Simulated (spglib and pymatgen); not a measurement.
**Nb2InC in P6₃/mmc**

Space group P6₃/mmc (No. 194); a = b = 3.1938 Å, c = 14.4541 Å, α = β = 90.00°, γ = 120.00°

```json
[
 {"atom": "Nb", "site": "4f", "symmetry": "3m.", "x": "0.3333", "y": "0.6667", "z": "0.0833"},
 {"atom": "In", "site": "2d", "symmetry": "-6m2", "x": "0.6667", "y": "0.3333", "z": "0.2500"},
 {"atom": "C", "site": "2a", "symmetry": "-3m.", "x": "0.0000", "y": "0.0000", "z": "0.0000"}
]
```

Task: Expand the sites to the full conventional cell.

Result: 8 atoms, in fractional coordinates:

| atom | x | y | z |
|---|---|---|---|
| Nb | 0.3333 | 0.6667 | 0.0833 |
| Nb | 0.3333 | 0.6667 | 0.4167 |
| Nb | 0.6667 | 0.3333 | 0.5833 |
| Nb | 0.6667 | 0.3333 | 0.9167 |
| In | 0.3333 | 0.6667 | 0.7500 |
| In | 0.6667 | 0.3333 | 0.2500 |
| C | 0.0000 | 0.0000 | 0.0000 |
| C | 0.0000 | 0.0000 | 0.5000 |

Structure: Materials Project mp-19835, relaxed with DFT. Analysis: spglib and pymatgen, 0.01 Å.
